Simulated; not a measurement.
## A self-consistent single point of MnSi (P2_13, 8 atoms in the cell) with the unnamed code

Method: PBE, PAW files (plane waves; the unnamed code).

This input was run:

Input for the unnamed code:
```yaml
crystal:
  lattice:
    - [4.484250, 0.000000, 0.000000]
    - [0.000000, 4.484250, 0.000000]
    - [0.000000, 0.000000, 4.484250]
  atoms:
    - { symbol: Mn, position: [0.363540, 0.136460, 0.863540], spin: 4.0 }
    - { symbol: Mn, position: [0.136460, 0.863540, 0.363540], spin: 4.0 }
    - { symbol: Mn, position: [0.863540, 0.363540, 0.136460], spin: 4.0 }
    - { symbol: Mn, position: [0.636460, 0.636460, 0.636460], spin: 4.0 }
    - { symbol: Si, position: [0.654220, 0.845780, 0.154220] }
    - { symbol: Si, position: [0.845780, 0.154220, 0.654220] }
    - { symbol: Si, position: [0.154220, 0.654220, 0.845780] }
    - { symbol: Si, position: [0.345780, 0.345780, 0.345780] }
basis:
  ecutwfc: 420.0 eV
kpoints:
  mp_grid: { grid: [8, 8, 8] }
hamiltonian:
  xc: pbe
  pseudopotentials: { paw: { folder: ./paw }, kind: paw }
magnetization:
  spin_polarized: true
scf:
  occupations: { method: gaussian, width: 0.136 eV }
output:
  forces: true
  eigenvalues: true
  stress: true
```

Output (repeated stretches shortened):

```
WARN dft: RAYON_NUM_THREADS=1 ignored (pool sized by the plan → 1); use --threads N
Pseudopotentials: kind: paw
Pseudopotential: Mn, paw, valence charge 15
Pseudopotential: Si, paw, valence charge 4
Crystal: 8 atoms, lattice volume = 90.172 Å³
Basis set: ecut = 420 eV, 1791 PW (Γ), exchange–correlation on 60×60×60 points (8 copies of the dense FFT grid, shifted against one another)
Bands: 56, of which v1, the nominal top of the filled ones, is band 38 counted from 1 (37 counted from 0)
Symmetry: 12 space group operations
Space group: P213 (ITA 198), of the structure as read, at distance tolerance 4.5e-5 Å
Magnetic group: BNS 198.9 (UNI 1511), of the structure as read, at distance tolerance 4.5e-5 Å
k-points: 45 of 512 (time reversal used)
Initial density: superposition of atomic densities (chi_scale 0.1, normalization cell)
Starting moments: Σ|m| = 16 μB on 4 of 8 sites
Initial wavefunctions: pseudopotential atomic-orbital guess
Eigensolver: davidson
Functional: x = pbe(κ = 0.804, μ = 0.2195149727645171), c = pbe(β = 0.06672455060314922)
SCF iter   1: F=—  HF=-18146.966445 eV  |F-HF|=—  |Δ(HF+E_count)|=         —  Δρ=2.55e-1 (↑2.55e-1 ↓1.63e-1)  dr2=8.38e0  dr2_m=3.54e1  M=4.015 μB ∫|m|=4.996 μB  β_m=0.30  ethr=3.10e-3  ⟨swp⟩=7.4  Hψ=21097  notcnv=0
Mixer restart at iter 1: flushing history
all-band conjugate gradients solve this SCF's bands
preconditioner: auto → Kerker (q_TF=auto, 2.652 Å⁻¹)
spin=Collinear: Kerker preconditioning applied to the charge; magnetization (m = ρ↑ − ρ↓) channel mixes plain (no charge-response kernel on spin).
SCF iter   2: F=—  HF=-18139.666822 eV  |F-HF|=—  |Δ(HF+E_count)|=         —  Δρ=1.36e-1 (↑1.36e-1 ↓1.31e-1)  dr2=9.23e-1  dr2_m=1.45e1  M=4.542 μB ∫|m|=5.554 μB  β_m=0.30  ethr=3.10e-3  ⟨swp⟩=2.8  Hψ=9688  notcnv=0  defer=675
Mixer restart at iter 2: flushing history
SCF iter   3: F=—  HF=-18139.776020 eV  |F-HF|=—  |Δ(HF+E_count)|=   1.09e-1  Δρ=1.01e-1 (↑8.55e-2 ↓1.01e-1)  dr2=9.37e-1  dr2_m=7.01e0  M=4.580 μB ∫|m|=5.561 μB  β_m=0.65  ethr=1.21e-3  ⟨swp⟩=2.0  Hψ=5976  notcnv=0  defer=675
SCF iter   4: F=—  HF=-18142.684724 eV  |F-HF|=—  |Δ(HF+E_count)|=    2.91e0  Δρ=3.31e-2 (↑3.31e-2 ↓1.91e-2)  dr2=2.91e-1  dr2_m=4.96e-1  M=3.862 μB ∫|m|=4.578 μB  β_m=0.65  ethr=1.21e-3  ⟨swp⟩=2.8  Hψ=9552  notcnv=0  defer=682
SCF iter   5: F=—  HF=-18142.303632 eV  |F-HF|=—  |Δ(HF+E_count)|=         —  Δρ=9.27e-3 (↑4.16e-3 ↓9.27e-3)  dr2=2.53e-1  dr2_m=7.92e-3  M=3.797 μB ∫|m|=4.431 μB  β_m=0.65  ethr=3.83e-4  ⟨swp⟩=2.0  Hψ=9753  notcnv=0  defer=678
Mixer restart at iter 5: flushing history
SCF iter   6: F=—  HF=-18142.244369 eV  |F-HF|=—  |Δ(HF+E_count)|=   5.93e-2  Δρ=8.26e-3 (↑8.26e-3 ↓2.95e-3)  dr2=4.61e-2  dr2_m=9.79e-3  M=3.741 μB ∫|m|=4.319 μB  β_m=0.61  ethr=3.33e-4  ⟨swp⟩=2.0  Hψ=7136  notcnv=0  defer=678
SCF iter   7: F=—  HF=-18142.256924 eV  |F-HF|=—  |Δ(HF+E_count)|=   1.26e-2  Δρ=1.79e-3 (↑1.79e-3 ↓1.48e-3)  dr2=7.00e-3  dr2_m=1.08e-3  M=3.770 μB ∫|m|=4.343 μB  β_m=0.71  ethr=6.07e-5  ⟨swp⟩=2.0  Hψ=9597  notcnv=0  defer=680
SCF iter   8: F=—  HF=-18142.266499 eV  |F-HF|=—  |Δ(HF+E_count)|=   9.57e-3  Δρ=2.46e-3 (↑2.46e-3 ↓1.49e-3)  dr2=1.07e-2  dr2_m=1.99e-4  M=3.766 μB ∫|m|=4.319 μB  β_m=0.86  ethr=9.20e-6  ⟨swp⟩=2.2  Hψ=7182  notcnv=0  defer=680
SCF iter   9: F=—  HF=-18142.268555 eV  |F-HF|=—  |Δ(HF+E_count)|=   2.06e-3  Δρ=6.61e-4 (↑6.61e-4 ↓3.36e-4)  dr2=6.90e-4  dr2_m=2.28e-5  M=3.776 μB ∫|m|=4.331 μB  β_m=0.93  ethr=9.20e-6  ⟨swp⟩=2.1  Hψ=6722  notcnv=0  defer=680
SCF iter  10: F=—  HF=-18142.268679 eV  |F-HF|=—  |Δ(HF+E_count)|=   1.24e-4  Δρ=8.01e-5 (↑8.01e-5 ↓3.68e-5)  dr2=9.71e-6  dr2_m=4.38e-7  M=3.779 μB ∫|m|=4.334 μB  β_m=0.96  ethr=9.07e-7  ⟨swp⟩=2.2  Hψ=6773  notcnv=0  defer=680
SCF iter  11: F=—  HF=-18142.268700 eV  |F-HF|=—  |Δ(HF+E_count)|=   2.16e-5  Δρ=5.27e-6 (↑4.29e-6 ↓5.27e-6)  dr2=4.95e-8  dr2_m=3.43e-9  M=3.780 μB ∫|m|=4.334 μB  β_m=0.98  ethr=1.28e-8  ⟨swp⟩=2.1  Hψ=8346  notcnv=0  defer=680
SCF iter  12: F=-18142.268700 eV  HF=-18142.268700 eV  |F-HF|=1.96e-8  |Δ(HF+E_count)|=   1.68e-9  Δρ=2.44e-6 (↑2.44e-6 ↓2.05e-6)  dr2=2.19e-8  dr2_m=4.95e-11  M=3.780 μB ∫|m|=4.334 μB  ethr=6.51e-11  ⟨swp⟩=7.7  Hψ=20327  notcnv=0
SCF 1 converged in 12 iterations: F = -18142.268700 eV  dr2 = 2.19e-8
SCF converged after 12 iterations
Magnetization: 3.7796 μB (39.8898 up, 36.1102 down)
Absolute magnetization: 4.3342 μB (∫|ρ↑−ρ↓|, with the PAW one-centre terms)
Spin contamination: 0.0609 ħ² per cell (⟨S²⟩ above its minimum at these occupations)
Per-site moments (μB) at R_I (Å): [(0.9448480398966209, 0.9312998833960908), (0.9448480398966206, 0.9312998833960908), (0.9448480398966211, 0.9312998833960908), (0.944848039896621, 0.931299883396091), (-0.03424066359467683, 0.9312998833960908), [...]
Free energy (F): -18142.268700 eV
Harris-Foulkes:  -18142.268700 eV  (|F-HF|=1.96e-8)
Internal energy: -18142.226944 eV  (E = F + TS)
E sigma→0 (E₀):  -18142.247822 eV
Entropy (-TS):   -0.041756 eV (-5.220 meV/atom)
Fermi energy:    16.405422 eV
--- Per-component energies (eV) ---
  E_band       = -694.939567
  E_kinetic    = 1475.755406
  E_local      = -9356.963534  (includes V_loc(G=0)·N_el)
  E_nonlocal   = 1912.899514
  E_hartree    = 3726.127442
  E_xc         = -679.886773
  E_vxc        = -773.010220  (∫ρ·V_xc dr)
  E_paw        = -7353.724717  (= ΣΔE_a)
  E_vpaw       = -1405.859124  (= ΣTr[D̂ρ^β])
  E_aug_tail   = 0.000554  (compensation charges beyond the density's cutoff)
  E_ewald      = -7866.434836
  E_smearing   = -0.041756  (= −TS)
  E_closure    = -0.000000  (closes the sum)
  Σ components = -18142.268700   (vs F -18142.268700, Δ=0.00e0)
--- Forces (eV/Å), atoms counted from 1 ---
  atom   1  Mn    -0.05361834     0.05361834    -0.05361834
  atom   2  Mn     0.05361834    -0.05361834    -0.05361834
  atom   3  Mn    -0.05361834    -0.05361834     0.05361834
  atom   4  Mn     0.05361834     0.05361834     0.05361834
  atom   5  Si     0.03442256    -0.03442256     0.03442256
  atom   6  Si    -0.03442256     0.03442256     0.03442256
  atom   7  Si     0.03442256     0.03442256    -0.03442256
  atom   8  Si    -0.03442256    -0.03442256    -0.03442256
  max |Σ_I F_I| component: 1.18e-16 eV/Å
--- Stress (GPa, compression-positive) ---
        4.966361       0.000000      -0.000000
        0.000000       4.966361       0.000000
       -0.000000      -0.000000       4.966361
  P = ⅓ Tr σ = 4.9664 GPa (49.664 kbar)
  The stress holds the Pulay correction. Without it, at fixed plane waves, as pw.x and ABINIT print it: P = 4.7285 GPa
--- Band table (eV; the first three rows and the last of 90) ---
  k-point 0 ↑: bands = ["-63.0657", "-63.0359", "-63.0359", "-63.0359", "-31.9301", "-31.9301", "-31.9301", "-31.8490", "-31.8490", "-31.8461", "-31.8461", "-31.8461", "-31.7561", "-31.7561", "-31.7561", "-31.6917", "3.3445", "8.4809", "8.4809", [...]
  k-point 1 ↑: bands = ["-63.0648", "-63.0394", "-63.0356", "-63.0336", "-31.9427", "-31.9333", "-31.9146", "-31.8560", "-31.8537", "-31.8459", "-31.8438", "-31.8352", "-31.7578", "-31.7567", "-31.7527", "-31.6941", "3.4600", "7.7717", "8.5429", [...]
  k-point 2 ↑: bands = ["-63.0623", "-63.0438", "-63.0349", "-63.0324", "-31.9513", "-31.9407", "-31.8981", "-31.8627", "-31.8605", "-31.8445", "-31.8384", "-31.8265", "-31.7589", "-31.7582", "-31.7465", "-31.7010", "3.8018", "6.8971", "8.7248", [...]
  k-point 44 ↓: bands = ["-61.9624", "-61.9624", "-61.9624", "-61.9624", "-30.9537", "-30.9537", "-30.9537", "-30.9537", "-30.7422", "-30.7422", "-30.7422", "-30.7422", "-30.6335", "-30.6335", "-30.6335", "-30.6335", "7.3662", "7.3662", "7.3662", [...]
```

The run converged in 12 iterations.

The starting cell comes from a database of computed structures (which also holds hypothetical and non-ambient phases and stackings), without a prior relaxation at this level. The moments shrank to a small part of their start, a low-spin state that need not be the lowest. With a pressure of about 5 GPa the cell is away from its equilibrium volume at this level. The unnamed code's pressure includes its estimate of the finite-basis (Pulay) stress.
